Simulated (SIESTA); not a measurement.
SIESTA 5.4.2, DFT, PBE, numerical atomic orbitals DZP, PseudoDojo PBE standard norm-conserving (rewritten from UPF to PSML): TiS2 (from the phase in space group 12, mp-1077263) (S4Ti2), 6 atoms, spin-polarised from a ferromagnetic start (1 μB on Ti), ending non-magnetic. Basis and mesh were picked for this test and aren't claimed converged.

* **cell**: 3.42, 3.42, 17.55 Å; 96.3, 96.3, 60°
* **task**: scf
* **k mesh**: 6×6×1
* **PAO.BasisSize**: DZP
* **PAO.EnergyShift**: 0.01 Ry
* **MeshCutoff**: 300 Ry
* **ElectronicTemperature**: 300 K
* **MaxSCFIterations**: 200
* **SCF.DM.Tolerance**: 0.0001
* **Spin**: polarized
* **Diag.ParallelOverK**: true
* **SolutionMethod**: diagon (default)
* **Diag.Algorithm**: Divide-and-Conquer (default)
* **SCF.H.Tolerance**: 0.001 eV (default)
* **SCF.Mixer.Variant**: stable (default)
* **k-points (for each spin)**: 22
* **basis orbitals**: 90
* **electrons**: 48
* **real-space mesh**: 32×32×192

One run each.

All on 2 ranks. Base settings, kept where nothing else is said: SCF.Mixer.Method = Pulay, SCF.Mixer.Weight = 0.25, SCF.Mixer.History = 6, SCF.Mix.Spin = all (default), SCF.Mixer.Restart = 0 (default), SCF.Mix = Hamiltonian (default). The settings tried:
- SCF.Mixer.History = 2
- SCF.Mixer.Method = Broyden, SCF.Mix = density
- SCF.Mixer.History = 3
- SCF.Mix.Spin = sum+diff
- SCF.Mixer.Method = Broyden
- SCF.Mixer.Restart = 15
- SCF.Mix = density
- SCF.Mixer.Weight = 0.01
- SCF.Mixer.Method = linear
- SCF.Mixer.Weight = 0.8
- SCF.Mixer.Weight = 0.35
- the base settings
- SCF.Mix.Spin = sum

Q: Which settings need the fewest SCF iterations, which the most, and do any fail to converge?

A: Fewest SCF iterations: SCF.Mixer.Weight = 0.8 (14). Most among those that reach the base run's result: SCF.Mixer.History = 2 (133). No convergence: SCF.Mixer.Method = linear (not converged within MaxSCFIterations = 200).

```tsv
setting	SCF iterations	end
SCF.Mixer.Weight = 0.8	14	converged
the base settings	18	converged
SCF.Mix.Spin = sum+diff	18	converged
SCF.Mixer.Method = Broyden	19	converged
SCF.Mixer.Weight = 0.35	19	converged
SCF.Mixer.Restart = 15	20	converged
SCF.Mix = density	26	converged
SCF.Mixer.Method = Broyden, SCF.Mix = density	35	converged
SCF.Mix.Spin = sum	37	converged
SCF.Mixer.Weight = 0.01	50	converged
SCF.Mixer.History = 3	64	converged
SCF.Mixer.History = 2	133	converged
SCF.Mixer.Method = linear	200	not converged
```
